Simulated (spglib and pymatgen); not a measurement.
```cif
data_O16Sr4Yb8
_chemical_formula_sum 'Sr4 Yb8 O16'
_space_group_name_H-M_alt 'Pnma'
_space_group_IT_number 62
_space_group_name_Hall '-P 2ac 2n'
_cell_length_a 9.81279
_cell_length_b 3.47210
_cell_length_c 11.94805
_cell_angle_alpha 90.000
_cell_angle_beta 90.000
_cell_angle_gamma 90.000
loop_
_atom_site_label
_atom_site_type_symbol
_atom_site_symmetry_multiplicity
_atom_site_Wyckoff_symbol
_atom_site_fract_x
_atom_site_fract_y
_atom_site_fract_z
_atom_site_occupancy
Sr1 Sr 4 c 0.24968 0.25000 0.65709 1
Yb1 Yb 4 c 0.07614 0.25000 0.39127 1
Yb2 Yb 4 c 0.08510 0.25000 0.89478 1
O1 O 4 c 0.07745 0.25000 0.08485 1
O2 O 4 c 0.01066 0.75000 0.27769 1
O3 O 4 c 0.36767 0.25000 0.01994 1
O4 O 4 c 0.28588 0.25000 0.31826 1
```

Problem. With the formal charges Sr +2, Yb +3, O -2, give the electrostatic site potentials and the Ewald energy per formula unit.

Solution. Ewald energy -194.23 eV per SrYb2O4 (-18741 kJ/mol). Potentials: Sr (4c) -20.76 V, Yb (4c at 0.076, 0.250, 0.391) -29.80 V, Yb (4c at 0.085, 0.250, 0.895) -29.98 V, O (4c at 0.077, 0.250, 0.085) 20.74 V, O (4c at 0.011, 0.750, 0.278) 20.02 V, O (4c at 0.368, 0.250, 0.020) 21.71 V, O (4c at 0.286, 0.250, 0.318) 21.32 V (zero of potential: the cell average). This is the point-charge term alone, without repulsion, polarisation or covalency.

Structure: Materials Project mp-20248, relaxed with DFT. (spglib and pymatgen; tolerance 0.01 Å.)
